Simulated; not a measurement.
## OH on Pb(100): change of the work function

How does OH on the hollow site change the work function of Pb(100) as the layer fills?

Program: an electronic-structure code. Level of theory: plane-wave DFT, RPBE, built-in PAW. Results are calculated unless marked as measured.

## (1) The structure

The cell holds 4 atoms: 4 Pb. Its edges and angles: a = 3.500 Å, b = 3.500 Å, c = 25.425 Å, α = 90.0°, β = 90.0°, γ = 90.0°. Vacuum lies along c.

## (2) The clean slab

The bare slab comes first, as the zero from which every change is counted. The two lowest layers are held at bulk places and the upper ones relax. The dipole correction removes the false field that a one-sided slab makes across the periodic vacuum, so each face gets a flat vacuum level of its own.

input.yaml

```yaml
crystal:
  lattice:
    - [3.5001785669, 0.0, 0.0]
    - [0.0, 3.5001785669, 0.0]
    - [0.0, 0.0, 25.425]
  atoms:
    - { symbol: Pb, position: [0.5, 0.5, 0.3539823009] }
    - { symbol: Pb, position: [0.0, 0.0, 0.4513274336] }
    - { symbol: Pb, position: [0.5, 0.5, 0.5486725664] }
    - { symbol: Pb, position: [0.0, 0.0, 0.6460176991] }
kpoints:
  mp_grid: { grid: [9, 9, 1] }
hamiltonian:
  xc: rpbe
scf:
  occupations: { method: fermi_dirac, width: 0.1 }
  convergence: { dr2_threshold: 1.0e-08 }
efield:
  axis: 3
  dipole_correction: true
  ramp_position: 0.97
  ramp_width: 0.06
relax:
  f_tol: 0.02
  max_steps: 60
  constraints: [{ sites: [0, 1] }]
output:
  write_potential: true
  write_density: true
  volumetric_format: npy
```

Command:

```sh
> dft run input.yaml --threads 4 --pin off --max-ram 12288MiB --backend cpu --events-out ev --progress --plain --runs-dir out
```

Numbers of over 12 decimals in the logs are rounded to 6 here.

What it wrote:

```text
Engine: dft, aarch64-unknown-linux-gnu
Pseudopotentials: kind: paw
Pseudopotential: Pb, paw, valence charge 14, recommended cutoff 420 eV (normal), Pb.paw
Functional definition: RPBE
  parameter kappa = 0.804
  parameter beta = 0.066725
  exchange = rpbe_x(kappa = kappa, mu = beta*pi^2/3)
  correlation = pbe_c(beta = beta)
Crystal: 4 atoms, lattice volume = 311.488 Å³
Basis set: ecut = 420 eV, 6073 PW (Γ), exchange–correlation on 48×48×360 points (8 copies of the dense FFT grid, shifted against one another)
Bands: 34, of which v1, the nominal top of the filled ones, is band 28 counted from 1 (27 counted from 0)
Symmetry: 8 space group operations
k-points: 15 of 81
Non-local potential: Pb, projectors of the file, l = 0: 2, l = 1: 2, l = 2: 2, l = 3: 2
PAW form: soft (Blöchl's): semilocal exchange-correlation on the pseudo side does not see the compensation charge
PAW frozen core: Pb, regenerated for the run's functional, and the local potential with it (the file was generated under x = pbe(κ = 0.804, μ = 0.219515), c = pbe(β = 0.066725))
PAW one-centre angular grid: Pb, 590 points (default); XC on 64 Gauss nodes
Initial density: superposition of atomic densities (neutral atoms: chi_scale 0, normalization atom), corrected by the library's trained network
Initial wavefunctions: pseudopotential atomic-orbital guess
Functional: x = rpbe, c = pbe(β = 0.066725)
SCF iter   1: F=—  HF=-47686.327546 eV  |F-HF|=—  |Δ(HF+E_count)|=         —  Δρ=1.66e-3  dr2=1.53e-2  ethr=1.77e-3  p=0.000 e·Å  D=2.40e-15 V/Å  ΔV_dip=-0.00 eV  dr2_dipole=1.09e-9  V_vac-E_F(+/−)=3.39/3.39 eV  ⟨swp⟩=7.7  Hψ=2333  notcnv=0
efield: sawtooth ramp at fractional position 0.9700 (set: `efield.ramp_position`, or a place that a band, a saddle search or an elastic batch's reference lends), width 0.0600; the density the first Hamiltonian is built on has a dipole p = 0.000 e·Å; the dipole correction subtracts the counter field D = 2.40e-15 V/Å, which shifts the + side's vacuum level by -0.00 eV against the − side's; the planar-averaged density in the ramp window peaks in size at 6.1e-6 e/Å³
preconditioner: auto → LDOS  [insulator: Δε(μ)=0.353 eV  Ē_g=15.883 eV  σ=0.100 eV  W_gap=0.59  n_scr=52 (ndim 8)  ℏωp=15.7 eV  f_vac=0.550  D(μ)=1.53/eV (n_scr^D=6)  ε∞_Penn≈2.0  β→1.0]
SCF iter   2: F=—  HF=-47686.327908 eV  |F-HF|=—  |Δ(HF+E_count)|=   3.61e-4  Δρ=1.08e-3  dr2=6.10e-3  ethr=2.74e-5  p=-0.000 e·Å  D=-6.54e-6 V/Å  ΔV_dip=0.00 eV  dr2_dipole=2.87e-8  V_vac-E_F(+/−)=3.59/3.59 eV  ⟨swp⟩=2.7  Hψ=1142  notcnv=0  defer=1
SCF iter   3: F=—  HF=-47686.326510 eV  |F-HF|=—  |Δ(HF+E_count)|=   1.40e-3  Δρ=2.46e-4  dr2=2.75e-4  ethr=1.09e-5  p=0.000 e·Å  D=4.01e-6 V/Å  ΔV_dip=-0.00 eV  dr2_dipole=7.73e-9  V_vac-E_F(+/−)=3.56/3.56 eV  ⟨swp⟩=2.0  Hψ=967  notcnv=0  defer=1
SCF iter   4: F=—  HF=-47686.326539 eV  |F-HF|=—  |Δ(HF+E_count)|=   2.86e-5  Δρ=8.40e-5  dr2=4.50e-5  ethr=4.90e-7  p=-0.000 e·Å  D=-5.18e-7 V/Å  ΔV_dip=0.00 eV  dr2_dipole=1.61e-9  V_vac-E_F(+/−)=3.58/3.58 eV  ⟨swp⟩=2.1  Hψ=935  notcnv=0  defer=1
SCF iter   5: F=—  HF=-47686.326495 eV  |F-HF|=—  |Δ(HF+E_count)|=   4.39e-5  Δρ=2.07e-5  dr2=1.58e-6  ethr=8.04e-8  p=0.000 e·Å  D=4.01e-8 V/Å  ΔV_dip=-0.00 eV  dr2_dipole=2.99e-11  V_vac-E_F(+/−)=3.58/3.58 eV  ⟨swp⟩=2.0  Hψ=888  notcnv=0  defer=1
SCF iter   6: F=—  HF=-47686.326532 eV  |F-HF|=—  |Δ(HF+E_count)|=   3.69e-5  Δρ=5.53e-6  dr2=1.12e-7  ethr=2.82e-9  p=-0.000 e·Å  D=-6.49e-8 V/Å  ΔV_dip=0.00 eV  dr2_dipole=6.37e-12  V_vac-E_F(+/−)=3.58/3.58 eV  ⟨swp⟩=2.9  Hψ=989  notcnv=0  defer=1
SCF iter   7: F=-47686.326532 eV  HF=-47686.326532 eV  |F-HF|=3.54e-9  |Δ(HF+E_count)|=   1.46e-7  Δρ=1.11e-6  dr2=5.19e-9  ethr=1.79e-11  p=-0.000 e·Å  D=-6.24e-8 V/Å  ΔV_dip=0.00 eV  dr2_dipole=3.29e-12  V_vac-E_F(+/−)=3.58/3.58 eV  ⟨swp⟩=7.8  Hψ=3978  notcnv=0
SCF 1 converged in 7 iterations: F = -47686.326532 eV  dr2 = 5.19e-9
  greatest PAW one-centre occupation: 0.978 electrons in one spin orbital (limit 2), on the Pb atom at site 0 (counted from 0), in its partial waves of l = 2
relax step   1: F+E_penalty+E_count = -47686.32653201 eV  Δ(F+E_penalty+E_count) = +0.000e0 eV  max|allowed force component| = 4.798e-1 eV/Å  Δτ_max = 0.0000 Å  (7 SCF iters, accepted)
Initial density: handed on by an earlier stage of this run
Initial wavefunctions: those handed on with the density
iter 1 solved again at ethr=6.23e-5 eV; its pass at ethr=3.10e-3 eV (dr2=3.49e-2 eV) is discarded
SCF iter   1: F=—  HF=-47686.383807 eV  |F-HF|=—  |Δ(HF+E_count)|=         —  Δρ=1.66e-3  dr2=3.54e-2  ethr=6.23e-5  p=0.000 e·Å  D=5.90e-8 V/Å  ΔV_dip=-0.00 eV  dr2_dipole=7.38e-3  V_vac-E_F(+/−)=3.57/3.57 eV  ⟨swp⟩=1.1  Hψ=2300  notcnv=0
efield: sawtooth ramp at fractional position 0.9700 (set: `efield.ramp_position`, or a place that a band, a saddle search or an elastic batch's reference lends), width 0.0600; the density the first Hamiltonian is built on has a dipole p = 0.000 e·Å; the dipole correction subtracts the counter field D = 5.90e-8 V/Å, which shifts the + side's vacuum level by -0.00 eV against the − side's; the planar-averaged density in the ramp window peaks in size at 8.4e-7 e/Å³
preconditioner: auto → LDOS  [insulator: Δε(μ)=0.349 eV  Ē_g=15.830 eV  σ=0.100 eV  W_gap=0.67  n_scr=52 (ndim 8)  ℏωp=15.7 eV  f_vac=0.545  D(μ)=1.60/eV (n_scr^D=6)  ε∞_Penn≈2.0  β→1.0]
SCF iter   2: F=—  HF=-47686.382519 eV  |F-HF|=—  |Δ(HF+E_count)|=   1.29e-3  Δρ=4.27e-4  dr2=4.87e-3  ethr=6.23e-5  p=-0.003 e·Å  D=-1.60e-3 V/Å  ΔV_dip=0.04 eV  dr2_dipole=1.66e-4  V_vac-E_F(+/−)=3.63/3.59 eV  ⟨swp⟩=1.9  Hψ=566  notcnv=0
SCF iter   3: F=—  HF=-47686.382199 eV  |F-HF|=—  |Δ(HF+E_count)|=   3.19e-4  Δρ=2.38e-4  dr2=1.01e-3  ethr=8.69e-6  p=-0.000 e·Å  D=-1.07e-4 V/Å  ΔV_dip=0.00 eV  dr2_dipole=1.05e-5  V_vac-E_F(+/−)=3.56/3.56 eV  ⟨swp⟩=2.9  Hψ=1007  notcnv=0
SCF iter   4: F=—  HF=-47686.382115 eV  |F-HF|=—  |Δ(HF+E_count)|=   8.40e-5  Δρ=4.92e-5  dr2=2.77e-5  ethr=1.81e-6  p=-0.000 e·Å  D=-1.94e-4 V/Å  ΔV_dip=0.00 eV  dr2_dipole=2.91e-6  V_vac-E_F(+/−)=3.57/3.57 eV  ⟨swp⟩=2.6  Hψ=913  notcnv=0
SCF iter   5: F=—  HF=-47686.382079 eV  |F-HF|=—  |Δ(HF+E_count)|=   3.62e-5  Δρ=1.25e-5  dr2=1.34e-6  ethr=4.95e-8  p=-0.000 e·Å  D=-2.11e-4 V/Å  ΔV_dip=0.01 eV  dr2_dipole=2.07e-7  V_vac-E_F(+/−)=3.57/3.57 eV  ⟨swp⟩=2.6  Hψ=917  notcnv=0
SCF iter   6: F=—  HF=-47686.382111 eV  |F-HF|=—  |Δ(HF+E_count)|=   3.14e-5  Δρ=3.51e-6  dr2=1.57e-7  ethr=2.39e-9  p=-0.000 e·Å  D=-2.22e-4 V/Å  ΔV_dip=0.01 eV  dr2_dipole=6.93e-8  V_vac-E_F(+/−)=3.57/3.57 eV  ⟨swp⟩=2.1  Hψ=661  notcnv=0
[...]
SCF iter   1: F=—  HF=-47686.394999 eV  |F-HF|=—  |Δ(HF+E_count)|=         —  Δρ=1.28e-3  dr2=1.45e-2  ethr=3.24e-4  p=-0.000 e·Å  D=-2.15e-4 V/Å  ΔV_dip=0.01 eV  dr2_dipole=1.56e-3  V_vac-E_F(+/−)=3.58/3.58 eV  ⟨swp⟩=5.8  Hψ=1738  notcnv=0  defer=1
efield: sawtooth ramp at fractional position 0.9700 (set: `efield.ramp_position`, or a place that a band, a saddle search or an elastic batch's reference lends), width 0.0600; the density the first Hamiltonian is built on has a dipole p = -0.000 e·Å; the dipole correction subtracts the counter field D = -2.15e-4 V/Å, which shifts the + side's vacuum level by +0.01 eV against the − side's; the planar-averaged density in the ramp window peaks in size at 3.0e-7 e/Å³
preconditioner: auto → LDOS  [metal: Δε(μ)=0.221 eV  Ē_g=15.807 eV  σ=0.100 eV  W_gap=0.47  n_scr=52 (ndim 8)  ℏωp=15.7 eV  f_vac=0.541  D(μ)=1.67/eV (n_scr^D=6)  β→1.0]
SCF iter   2: F=—  HF=-47686.394658 eV  |F-HF|=—  |Δ(HF+E_count)|=   3.42e-4  Δρ=3.81e-4  dr2=3.59e-3  ethr=2.59e-5  p=-0.002 e·Å  D=-1.38e-3 V/Å  ΔV_dip=0.04 eV  dr2_dipole=7.37e-5  V_vac-E_F(+/−)=3.62/3.59 eV  ⟨swp⟩=2.0  Hψ=852  notcnv=0  defer=1
SCF iter   3: F=—  HF=-47686.394382 eV  |F-HF|=—  |Δ(HF+E_count)|=   2.76e-4  Δρ=2.04e-4  dr2=4.61e-4  ethr=6.42e-6  p=-0.000 e·Å  D=-2.49e-4 V/Å  ΔV_dip=0.01 eV  dr2_dipole=3.66e-7  V_vac-E_F(+/−)=3.57/3.57 eV  ⟨swp⟩=2.8  Hψ=962  notcnv=0  defer=1
SCF iter   4: F=—  HF=-47686.394331 eV  |F-HF|=—  |Δ(HF+E_count)|=   5.11e-5  Δρ=3.67e-5  dr2=1.33e-5  ethr=8.23e-7  p=-0.001 e·Å  D=-3.04e-4 V/Å  ΔV_dip=0.01 eV  dr2_dipole=5.16e-8  V_vac-E_F(+/−)=3.58/3.57 eV  ⟨swp⟩=2.5  Hψ=868  notcnv=0  defer=1
SCF iter   5: F=—  HF=-47686.394302 eV  |F-HF|=—  |Δ(HF+E_count)|=   2.87e-5  Δρ=9.39e-6  dr2=8.29e-7  ethr=2.38e-8  p=-0.000 e·Å  D=-2.69e-4 V/Å  ΔV_dip=0.01 eV  dr2_dipole=7.86e-8  V_vac-E_F(+/−)=3.58/3.57 eV  ⟨swp⟩=2.7  Hψ=950  notcnv=0  defer=1
SCF iter   6: F=—  HF=-47686.394333 eV  |F-HF|=—  |Δ(HF+E_count)|=   3.05e-5  Δρ=2.98e-6  dr2=8.07e-8  ethr=1.48e-9  p=-0.000 e·Å  D=-2.79e-4 V/Å  ΔV_dip=0.01 eV  dr2_dipole=3.53e-8  V_vac-E_F(+/−)=3.58/3.57 eV  ⟨swp⟩=2.3  Hψ=700  notcnv=0  defer=1
SCF iter   7: F=-47686.394333 eV  HF=-47686.394333 eV  |F-HF|=2.61e-9  |Δ(HF+E_count)|=   1.42e-8  Δρ=7.30e-7  dr2=2.56e-9  ethr=1.79e-11  p=-0.000 e·Å  D=-2.71e-4 V/Å  ΔV_dip=0.01 eV  dr2_dipole=1.16e-11  V_vac-E_F(+/−)=3.58/3.57 eV  ⟨swp⟩=9.7  Hψ=3674  notcnv=0
SCF 3 converged in 7 iterations: F = -47686.394333 eV  dr2 = 2.56e-9
relax step   3: F+E_penalty+E_count = -47686.39433278 eV  Δ(F+E_penalty+E_count) = -1.222e-2 eV  max|allowed force component| = 5.315e-2 eV/Å  Δτ_max = 0.1214 Å  (7 SCF iters, accepted)
[...]
relax step   4: F+E_penalty+E_count = -47686.39623061 eV  Δ(F+E_penalty+E_count) = -1.898e-3 eV  max|allowed force component| = 2.410e-2 eV/Å  Δτ_max = 0.0687 Å  (7 SCF iters, accepted)
SCF iter   1: F=—  HF=-47686.396401 eV  |F-HF|=—  |Δ(HF+E_count)|=         —  Δρ=1.70e-4  dr2=1.95e-4  ethr=4.90e-6  p=-0.001 e·Å  D=-4.48e-4 V/Å  ΔV_dip=0.01 eV  dr2_dipole=3.57e-6  V_vac-E_F(+/−)=3.59/3.58 eV  ⟨swp⟩=3.1  Hψ=1370  notcnv=0  defer=1
efield: sawtooth ramp at fractional position 0.9700 (set: `efield.ramp_position`, or a place that a band, a saddle search or an elastic batch's reference lends), width 0.0600; the density the first Hamiltonian is built on has a dipole p = -0.001 e·Å; the dipole correction subtracts the counter field D = -4.48e-4 V/Å, which shifts the + side's vacuum level by +0.01 eV against the − side's; the planar-averaged density in the ramp window peaks in size at 3.5e-7 e/Å³
preconditioner: auto → LDOS  [metal: Δε(μ)=0.133 eV  Ē_g=15.796 eV  σ=0.100 eV  W_gap=0.30  n_scr=52 (ndim 8)  ℏωp=15.7 eV  f_vac=0.538  D(μ)=1.72/eV (n_scr^D=8)  β→1.0]
SCF iter   2: F=—  HF=-47686.396397 eV  |F-HF|=—  |Δ(HF+E_count)|=   4.05e-6  Δρ=5.05e-5  dr2=5.44e-5  ethr=3.48e-7  p=-0.001 e·Å  D=-4.90e-4 V/Å  ΔV_dip=0.01 eV  dr2_dipole=7.10e-6  V_vac-E_F(+/−)=3.59/3.58 eV  ⟨swp⟩=2.9  Hψ=1017  notcnv=0  defer=1
SCF iter   3: F=—  HF=-47686.396371 eV  |F-HF|=—  |Δ(HF+E_count)|=   2.65e-5  Δρ=2.66e-5  dr2=6.58e-6  ethr=9.72e-8  p=-0.001 e·Å  D=-3.42e-4 V/Å  ΔV_dip=0.01 eV  dr2_dipole=5.14e-8  V_vac-E_F(+/−)=3.59/3.58 eV  ⟨swp⟩=2.3  Hψ=906  notcnv=0  defer=1
SCF iter   4: F=—  HF=-47686.396396 eV  |F-HF|=—  |Δ(HF+E_count)|=   2.56e-5  Δρ=5.53e-6  dr2=1.45e-7  ethr=1.17e-8  p=-0.001 e·Å  D=-3.74e-4 V/Å  ΔV_dip=0.01 eV  dr2_dipole=9.69e-9  V_vac-E_F(+/−)=3.59/3.58 eV  ⟨swp⟩=2.0  Hψ=919  notcnv=0  defer=1
SCF iter   5: F=-47686.396396 eV  HF=-47686.396396 eV  |F-HF|=2.63e-9  |Δ(HF+E_count)|=   1.67e-8  Δρ=1.47e-6  dr2=9.93e-9  ethr=1.79e-11  p=-0.001 e·Å  D=-3.57e-4 V/Å  ΔV_dip=0.01 eV  dr2_dipole=1.63e-9  V_vac-E_F(+/−)=3.59/3.58 eV  ⟨swp⟩=8.1  Hψ=3859  notcnv=0
SCF 5 converged in 5 iterations: F = -47686.396396 eV  dr2 = 9.93e-9
relax step   5: F+E_penalty+E_count = -47686.39639619 eV  Δ(F+E_penalty+E_count) = -1.656e-4 eV  max|allowed force component| = 9.943e-3 eV/Å  Δτ_max = 0.0201 Å  (5 SCF iters, accepted)
NSCF: frozen V_eff on 15 k-points
the band table was solved once a step of the walk had ended and its energy, with any forces and stress, was formed, with the checks that follow a solve (2475 applications of the Hamiltonian). They found nothing against the state; the energy, forces and stress were not computed again (output.eigenvalues in the input reference)
SCF converged after 5 iterations
Free energy (F): -47686.396396 eV
Harris-Foulkes:  -47686.396396 eV  (|F-HF|=2.63e-9)
Internal energy: -47686.337144 eV  (E = F + TS)
E sigma→0 (E₀):  -47686.366770 eV
Entropy (-TS):   -0.059253 eV (-14.813 meV/atom)
Fermi energy:    2.183823 eV
Dipole field:    D = -0.000400 V/Å  (p = -0.000689 e·Å, saw-weighted, corrected)
Work function:   Φ+ = 3.5862 eV   Φ− = 3.5760 eV
Levels:          The Fermi level and band energies are counted from a zero that moves with the ramp; work functions are not
--- Per-component energies (eV) ---
  E_band       = -642.472070
  E_kinetic    = 1151.550295
  E_local      = -39333.807038  (includes V_loc(G=0)·N_el)
  E_nonlocal   = 1397.222531
  E_hartree    = 19003.301021
  E_xc         = -882.246395
  E_vxc        = -525.530922  (∫ρ·V_xc dr)
  E_paw        = -41682.977811  (= ΣΔE_a)
  E_vpaw       = -1338.511036  (= ΣTr[D̂ρ^β])
  E_aug_tail   = 0.000195  (compensation charges beyond the density's cutoff)
  E_efield     = 0.000000  (sawtooth field / dipole correction)
  E_vefield    = 0.004002  (∫n·V_field dr)
  E_ewald      = 12660.307755
  E_core_change = 0.312303  (= ΣΔE_core)
  E_smearing   = -0.059253  (= −TS)
  E_closure    = 0.000000  (closes the sum)
  Σ components = -47686.396396   (vs F -47686.396396, Δ=0.00e0)
--- Forces (eV/Å), atoms counted from 1 ---
  atom   1  Pb     0.00000000     0.00000000     0.10313493
  atom   2  Pb    -0.00000000     0.00000000    -0.10701451
  atom   3  Pb     0.00000000     0.00000000     0.00994271
  atom   4  Pb    -0.00000000    -0.00000000    -0.00607430
  max |Σ_I F_I| component: 1.12e-5 eV/Å
--- Band table (eV; the first three rows and the last of 15) ---
  k-point 0: bands = [... 24 lower, -0.4524, 1.3610, 3.7437, 4.8400, 4.8400, 5.1559, 5.4627, 5.4627, ... 2 higher]
  k-point 1: bands = [... 24 lower, -0.2944, 1.3682, 3.0965, 3.5651, 4.7801, 4.9656, 5.0165, 5.6278, ... 2 higher]
  k-point 2: bands = [... 24 lower, 0.0707, 0.7879, 1.3959, 2.2017, 3.5306, 4.3616, 5.0212, 5.5295, ... 2 higher]
  k-point 14: bands = [... 24 lower, -0.4083, -0.0995, 0.2147, 0.3042, 1.5293, 2.0682, 2.5704, 3.2093, ... 2 higher]
--- Relaxed structure (5 steps of the walk, 5 accepted, 0 SCFs on fresh bases) ---
  F+E_penalty+E_count = -47686.39639619 eV   max|allowed force component| = 9.943e-3 eV/Å
  atoms:
    - { symbol: Pb, position: [0.5, 0.5, 0.3539823009] }
    - { symbol: Pb, position: [0.0, 0.0, 0.451327] }
    - { symbol: Pb, position: [0.5, 0.5, 0.563845] }
    - { symbol: Pb, position: [1.8207444872120404e-17, 0.0, 0.658919] }
```

Wall time 16 s (4 threads of Arm Neoverse V1, shared host); peak memory 0.61 GiB; 60 s of CPU time.

Step by step:

```csv
step,energy less that of the first step (eV),largest force component (eV/Å)
1,0.0000,0.4798
2,-0.0556,0.1362
3,-0.0678,0.0532
4,-0.0697,0.0241
5,-0.0699,0.0099
```

The run keeps the 8 symmetry operations that it works with, so distortions that break them were not tested.

The atoms that moved most (Å):

```csv
atom,dx,dy,dz,length
Pb3,0.000,0.000,0.386,0.386
Pb4,0.000,0.000,0.328,0.328
```

Final coordinates:

```xyz
4
Lattice="3.5002 0.0000 0.0000 0.0000 3.5002 0.0000 0.0000 0.0000 25.4250" Properties=species:S:1:pos:R:3
Pb    1.7501    1.7501    9.0000
Pb    0.0000    0.0000   11.4750
Pb    1.7501    1.7501   14.3358
Pb    0.0000    0.0000   16.7530
```

This step gave:

```
energy at zero smearing   : -47686.3668 eV
work function, upper face : 3.586 eV
dipole along the normal   : -6.89e-4 e·Å
```

Running mean over 2.475 Å of the planar mean; the ramp of the sawtooth is left out. The electron's electrostatic potential energy less the Fermi level by z:

z (Å), electron's electrostatic potential energy less the Fermi level (eV) and a bar from the least value:
```
      3.0       3.58 ##############################
      3.5       3.58 ##############################
      4.0       3.58 ##############################
      4.5       3.57 ##############################
      5.0       3.56 ##############################
      5.5       3.54 ##############################
      6.0       3.47 ##############################
      6.5       3.23 #############################
      7.0       2.40 ##########################
      7.5       0.23 ###################
      8.0      -2.45 ###########
      8.5      -4.65 ####
      9.0      -5.46 ##
      9.5      -5.64 #
     10.0      -5.67 #
     10.5      -5.67 #
     11.0      -5.65 #
     11.5      -5.52 #
     12.0      -4.94 ###
     12.5      -3.91 ######
     13.0      -3.69 #######
     13.5      -4.22 ######
     14.0      -5.28 ##
     14.5      -5.66 #
     15.0      -5.90 
     15.5      -5.98 
     16.0      -5.93 
     16.5      -5.68 #
     17.0      -5.22 ##
     17.5      -3.70 #######
     18.0      -1.12 ###############
     18.5       1.46 #######################
     19.0       2.96 ############################
     19.5       3.39 #############################
     20.0       3.52 ##############################
     20.5       3.56 ##############################
     21.0       3.58 ##############################
     21.5       3.58 ##############################
     22.0       3.58 ##############################
```

The relaxation took 5 steps and lowered the energy by 0.070 eV; the largest force on the free atoms ends at 0.0099 eV/Å.

The work function of the upper face is 3.59 eV.

(Continued in part 2 of 5.)

[Logs are printed without paths, hosts, clocks, repeated set-up lines and the standing remarks that a program may print on its own settings, such as how far it seeks lower states.]

[Hosts, paths, dates, database ids (printed as entryN), source tags and the programs' standing remarks are cut or masked in the printed files.]

[Maps of the electrostatic potential energy from the program leave out the sawtooth potential of an applied field or a dipole correction, so their vacuum need not be flat; planar profiles and work functions include it.]
